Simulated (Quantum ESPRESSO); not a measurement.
# Worked example: self-consistent single point of CdTe (F-43m, 2 atoms in the cell) in Quantum ESPRESSO

Method: PBE, SSSP 1.1.2 efficiency (PBE) pseudopotentials (plane waves; Quantum ESPRESSO).

The input file:

```fortran
&CONTROL
   calculation = 'scf'
   prefix = 'CdTe'
   outdir = './tmp/'
   pseudo_dir = './'
   tprnfor = .true.
   tstress = .true.
/
&SYSTEM
   ibrav = 0
   nat = 2
   ntyp = 2
   ecutwfc = 45
   ecutrho = 360
   occupations = 'smearing'
   smearing = 'fd'
   degauss = 0.0036749
/
&ELECTRONS
   conv_thr = 1.0d-10
   mixing_beta = 0.4
/
ATOMIC_SPECIES
Cd   112.4140  Cd.pbe-dn-rrkjus_psl.0.3.1.UPF
Te   127.6000  Te_pbe_v1.uspp.F.UPF
ATOMIC_POSITIONS {angstrom}
Cd    0.00000000    0.00000000    0.00000000
Te    1.62486000    1.62486000    1.62486000
K_POINTS {automatic}
3 3 3  0 0 0
CELL_PARAMETERS {angstrom}
   0.00000000     3.24972000     3.24972000
   3.24972000     0.00000000     3.24972000
   3.24972000     3.24972000     0.00000000
```

Log, with long lists cut:

```
     file Cd.pbe-dn-rrkjus_psl.0.3.1.UPF: wavefunction(s)  4D renormalized
     Message from routine setup:
     using ibrav=0 with symmetry is DISCOURAGED, use correct ibrav instead
     G-vector sticks info
     --------------------
     sticks:   dense  smooth     PW     G-vecs:    dense   smooth      PW
     Sum        1879     931    265                53377    18883    2891

     bravais-lattice index     =            0
     lattice parameter (alat)  =       8.6848  a.u.
     unit-cell volume          =     463.1956 (a.u.)^3
     number of atoms/cell      =            2
     number of atomic types    =            2
     number of electrons       =        18.00
     number of Kohn-Sham states=           13
     kinetic-energy cutoff     =      45.0000  Ry
     charge density cutoff     =     360.0000  Ry
     scf convergence threshold =      1.0E-10
     mixing beta               =       0.4000
     number of iterations used =            8  plain     mixing
     Exchange-correlation= SLA  PW   PBE  PBE
                           (   1   4   3   4   0   0   0)

     crystal axes: (cart. coord. in units of alat)
               a(1) = (   0.000000   0.707107   0.707107 )
               a(2) = (   0.707107   0.000000   0.707107 )
               a(3) = (   0.707107   0.707107   0.000000 )

     reciprocal axes: (cart. coord. in units 2 pi/alat)
               b(1) = ( -0.707107  0.707107  0.707107 )
               b(2) = (  0.707107 -0.707107  0.707107 )
               b(3) = (  0.707107  0.707107 -0.707107 )

     ./Cd.pbe-dn-rrkjus_psl.0.3.1.UPF
     Pseudo is Ultrasoft + core correction, Zval = 12.0
     Using radial grid of 1239 points,  6 beta functions with:
     Q(r) pseudized with 0 coefficients

     ./Te_pbe_v1.uspp.F.UPF
     Pseudo is Ultrasoft + core correction, Zval =  6.0
     Using radial grid of  891 points,  5 beta functions with:
     Q(r) pseudized with  6 coefficients,  rinner =    1.800   1.800   1.800
                                                       1.800   1.800

     atomic species   valence    mass     pseudopotential
     Cd               12.00   112.41400     Cd( 1.00)
     Te                6.00   127.60000     Te( 1.00)

     24 Sym. Ops. (no inversion) found

   Cartesian axes

     site n.     atom                  positions (alat units)
         1        Cd     tau(   1) = (   0.0000000   0.0000000   0.0000000  )
         2        Te     tau(   2) = (   0.3535534   0.3535534   0.3535534  )

     number of k points=     4  Fermi-Dirac smearing, width (Ry)=  0.0037
                       cart. coord. in units 2pi/alat
        k(    1) = (   0.0000000   0.0000000   0.0000000), wk =   0.0740741
        k(    2) = (   0.2357023   0.2357023  -0.2357023), wk =   0.5925926
        k(    3) = (   0.4714045   0.0000000   0.0000000), wk =   0.4444444
        k(    4) = (  -0.0000000  -0.4714045   0.4714045), wk =   0.8888889

     Dense  grid:    53377 G-vectors     FFT dimensions: (  54,  54,  54)

     Smooth grid:    18883 G-vectors     FFT dimensions: (  40,  40,  40)

     Initial potential from superposition of free atoms

     starting charge      17.9949, renormalised to      18.0000

     Self-consistent Calculation

     iteration #  1     ecut=    45.00 Ry     beta= 0.40
     Davidson diagonalization with overlap
     ethr =  1.00E-02,  avg # of iterations =  4.0

     Threshold (ethr) on eigenvalues was too large:
     Diagonalizing with lowered threshold

     Davidson diagonalization with overlap
     ethr =  2.92E-04,  avg # of iterations =  2.0

     total energy              =    -148.77987583 Ry
     estimated scf accuracy    <       0.05234730 Ry

     iteration #  2     ecut=    45.00 Ry     beta= 0.40
     Davidson diagonalization with overlap
     ethr =  2.91E-04,  avg # of iterations =  2.0

     total energy              =    -148.78741853 Ry
     estimated scf accuracy    <       0.00608604 Ry

     iteration #  3     ecut=    45.00 Ry     beta= 0.40
     Davidson diagonalization with overlap
     ethr =  3.38E-05,  avg # of iterations =  4.8

     total energy              =    -148.78814220 Ry
     estimated scf accuracy    <       0.00118856 Ry

   [... 7 blocks of this kind left out ...]

     iteration # 11     ecut=    45.00 Ry     beta= 0.40
     Davidson diagonalization with overlap
     ethr =  4.27E-11,  avg # of iterations =  2.8

     total energy              =    -148.78831923 Ry
     estimated scf accuracy    <          1.2E-09 Ry

     iteration # 12     ecut=    45.00 Ry     beta= 0.40
     Davidson diagonalization with overlap
     ethr =  6.71E-12,  avg # of iterations =  2.5

     End of self-consistent calculation

          k = 0.0000 0.0000 0.0000 (  2397 PWs)   bands (ev):

    -6.1341  -3.2569  -3.2569  -3.2569  -3.0046  -3.0046   4.9924   4.9924
     4.9924   5.6967   9.4951   9.4951   9.4951

          k = 0.2357 0.2357-0.2357 (  2370 PWs)   bands (ev):

    -5.8346  -3.2065  -3.2065  -2.9988  -2.9988  -2.8965   1.4057   4.3815
     4.3815   6.8469  10.1333  10.1333  11.2159

   [... 2 blocks of this kind left out ...]

     the Fermi energy is     5.3721 ev

!    total energy              =    -148.78831924 Ry
     estimated scf accuracy    <          3.7E-12 Ry
     smearing contrib. (-TS)   =      -0.00000662 Ry
     internal energy E=F+TS    =    -148.78831262 Ry

     The total energy is F=E-TS. E is the sum of the following terms:
     one-electron contribution =     -56.53952088 Ry
     hartree contribution      =      41.72823267 Ry
     xc contribution           =     -57.38187882 Ry
     ewald contribution        =     -76.59514558 Ry

     convergence has been achieved in  12 iterations

     Forces acting on atoms (cartesian axes, Ry/au):

     atom    1 type  1   force =     0.00000000   -0.00000000    0.00000000
     atom    2 type  2   force =     0.00000000    0.00000000    0.00000000

     Total force =     0.000000     Total SCF correction =     0.000000

          total   stress  (Ry/bohr**3)                   (kbar)     P=       26.20
   0.00017813   0.00000000  -0.00000000           26.20        0.00       -0.00
   0.00000000   0.00017813  -0.00000000            0.00       26.20       -0.00
   0.00000000  -0.00000000   0.00017813            0.00       -0.00       26.20

   JOB DONE.
```

The run converged in 12 iterations.

The starting cell has typed, rounded lattice constants, without a prior relaxation at this level. Its lattice was rescaled by up to half a per cent.
